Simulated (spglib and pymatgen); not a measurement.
## Tb$_{3}$B$_{7}$W: a form to analyse

The cell below is in an arbitrary setting: basis, origin, orientation and order of atoms are not standard.

```
Tb3B7W
1.0
   -1.74318    -8.04222     0.00000
    1.74318    -8.04222     0.00000
    3.48636     0.00000     9.52575
B Tb W
14 6 2
Direct
  0.23871   0.86847   0.49361
  0.19325   0.82301   0.99361
  0.42027   0.41009   0.31358
  0.36085   0.24063   0.36860
  0.72643   0.92165   0.71088
  0.14007   0.33529   0.21088
  0.65163   0.64145   0.81358
  0.44623   0.84685   0.60818
  0.82109   0.70087   0.86860
  0.50565   0.01631   0.55316
  0.04541   0.55607   0.05316
  0.62779   0.38847   0.42815
  0.67325   0.43393   0.92815
  0.21487   0.61549   0.10818
  0.38683   0.96125   0.02128
  0.47967   0.29569   0.90048
  0.93986   0.13508   0.71088
  0.10047   0.67489   0.52128
  0.92664   0.12186   0.21088
  0.76603   0.58205   0.40048
  0.13000   0.32522   0.71088
  0.73650   0.93172   0.21088
```

Question: What is the symmetry of this crystal? Give space group, standard cell and sites.

Answer: Orthorhombic, point group mmm, Pearson symbol oS44; the primitive cell holds 22 atoms. Sites, in one of the equivalent choices of origin:

Space group Cmcm (No. 63); a = 3.486 Å, b = 16.084 Å, c = 9.526 Å, α = 90.00°, β = 90.00°, γ = 90.00°

```json
[
 {"atom": "Tb", "site": "8f", "symmetry": "m..", "x": "0.0000", "y": "0.1068", "z": "0.5604"},
 {"atom": "Tb", "site": "4c", "symmetry": "m2m", "x": "0.0000", "y": "0.2434", "z": "0.2500"},
 {"atom": "B", "site": "8f", "symmetry": "m..", "x": "0.0000", "y": "0.7273", "z": "0.0327"},
 {"atom": "B", "site": "8f", "symmetry": "m..", "x": "0.0000", "y": "0.6343", "z": "0.1473"},
 {"atom": "B", "site": "8f", "symmetry": "m..", "x": "0.0000", "y": "0.5199", "z": "0.0923"},
 {"atom": "B", "site": "4c", "symmetry": "m2m", "x": "0.0000", "y": "0.4568", "z": "0.2500"},
 {"atom": "W", "site": "4c", "symmetry": "m2m", "x": "0.0000", "y": "0.0533", "z": "0.2500"}
]
```

Structure: Materials Project mp-1191743, relaxed with DFT. Analysis: spglib and pymatgen, 0.01 Å.
